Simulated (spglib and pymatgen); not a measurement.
```
CELL_PARAMETERS angstrom
     -2.49213     4.27977     4.34506
      2.49213    -4.27977     4.34506
      2.49213     4.27977    -4.34506
ATOMIC_POSITIONS crystal
  Tb 0.00000 0.00000 0.00000
  Al 0.34933 0.34933 0.00000
  Al 0.65067 0.65067 0.00000
  Al 0.65354 0.00000 0.65354
  Al 0.34646 0.00000 0.34646
  Al 0.79659 0.29659 0.50000
  Al 0.20341 0.70341 0.50000
  Cu 0.50000 0.00000 0.00000
  Cu 0.00000 0.50000 0.00000
  Cu 0.50000 0.50000 0.50000
  Cu 0.00000 0.00000 0.50000
  Cu 0.22974 0.50000 0.72974
  Cu 0.77026 0.50000 0.27026
```

Problem. Compute the reciprocal basis b1, b2, b3 (a_i·b_j = 2π δ_ij).

Solution. rows in 1/Å:
```
0.0000  0.7341  0.7230
1.2606  0.0000  0.7230
1.2606  0.7341  0.0000
```

Zone volume 1.338 Å⁻³.

Problem. Reduce the Γ-centred 8×8×8 Monkhorst–Pack mesh by symmetry and time reversal: how many points are left?

Solution. 95 of 512.

The structure is the DFT-relaxed one (GGA, GGA+U or r2SCAN) of Materials Project entry mp-1217839. Worked out with spglib and pymatgen to 0.01 Å.
